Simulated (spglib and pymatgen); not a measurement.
## SmGePd2 structure problem

This cell was written in a non-standard basis with a shifted origin.

```cif
data_Ge4Pd8Sm4
_chemical_formula_sum 'Ge4 Pd8 Sm4'
_space_group_name_H-M_alt 'P 1'
_space_group_IT_number 1
_cell_length_a 10.31072
_cell_length_b 7.04774
_cell_length_c 9.04563
_cell_angle_alpha 38.819
_cell_angle_beta 57.821
_cell_angle_gamma 46.879
loop_
_space_group_symop_operation_xyz
  'x, y, z'
loop_
_atom_site_label
_atom_site_type_symbol
_atom_site_fract_x
_atom_site_fract_y
_atom_site_fract_z
_atom_site_occupancy
Ge1 Ge 0.52107 0.38499 0.36914 1
Ge2 Ge 0.77641 0.12965 0.86914 1
Ge3 Ge 0.27641 0.83305 0.66574 1
Ge4 Ge 0.02107 0.08839 0.16574 1
Pd1 Pd 0.57767 0.39369 0.60586 1
Pd2 Pd 0.57767 0.78965 0.60586 1
Pd3 Pd 0.21981 0.82435 0.42902 1
Pd4 Pd 0.07767 0.57053 0.92902 1
Pd5 Pd 0.71981 0.64751 0.10586 1
Pd6 Pd 0.21981 0.42839 0.42902 1
Pd7 Pd 0.07767 0.96649 0.92902 1
Pd8 Pd 0.71981 0.25155 0.10586 1
Sm1 Sm 0.42980 0.17952 0.16588 1
Sm2 Sm 0.92980 0.47640 0.36900 1
Sm3 Sm 0.36768 0.03852 0.86900 1
Sm4 Sm 0.86768 0.74164 0.66588 1
```

### Question
What is the symmetry of this crystal? Give space group, standard cell and sites.

### Answer
Orthorhombic, point group mmm, Pearson symbol oP16; the primitive cell holds 16 atoms. Sites, in one of the equivalent choices of origin:

Space group Pnma (No. 62); a = 7.5260 Å, b = 7.0477 Å, c = 5.6703 Å, α = β = γ = 90.00°

```csv
atom,site,symmetry,x,y,z
Sm,4c,.m.,0.0311,0.2500,0.6484
Ge,4c,.m.,0.3777,0.2500,0.3517
Pd,8d,1,0.1789,0.0520,0.0884
```

Structure: Materials Project mp-1188088, relaxed with DFT. By spglib and pymatgen, symprec 0.01 Å.
